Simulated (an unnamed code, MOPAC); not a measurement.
Species: C$_{2}$H$_{2}$ClF$_{3}$, net charge 0, singlet state. SMILES: C(Cl)C(F)(F)F

Atoms: C1, C2, F3, F4, F5, Cl6, H7, H8. Bonds: C1-C2, C1-Cl6, C1-H7, C1-H8, C2-F3, C2-F4, C2-F5.

Bond lengths (Å) and angles (degrees) optimised at MNDO with MOPAC; HF/STO-3G with the unnamed code; B3LYP/6-31G* with the unnamed code, each started from the B3LYP-D3(BJ)/def2-TZVP structure (unnamed code) of the last column. A row stands for all coordinates that are equal there; 8 of 13 kinds are shown. 6-31G* holds six Cartesian d functions. No wavenumbers were computed at MNDO, HF/STO-3G, so these may be saddle points.

| coordinate | MNDO | HF/STO-3G | B3LYP/6-31G* | B3LYP-D3(BJ)/def2-TZVP |
|---|---|---|---|---|
| C1-C2 | 1.597 | 1.576 | 1.520 | 1.516 |
| C1-Cl6 | 1.786 | 1.804 | 1.793 | 1.780 |
| C1-H7 | 1.107 | 1.090 | 1.090 | 1.087 |
| C2-F3 | 1.354 | 1.370 | 1.342 | 1.340 |
| C2-F4 | 1.359 | 1.373 | 1.352 | 1.351 |
| C2-C1-Cl6 | 113.2 | 110.6 | 112.3 | 112.0 |
| C1-C2-F3 | 113.3 | 111.2 | 112.2 | 112.4 |
| C1-C2-F4 | 110.6 | 109.2 | 108.2 | 108.6 |

Mean signed difference of all 7 bond lengths from B3LYP-D3(BJ)/def2-TZVP: MNDO 0.023 Å, HF/STO-3G 0.025 Å, B3LYP/6-31G* 0.004 Å.
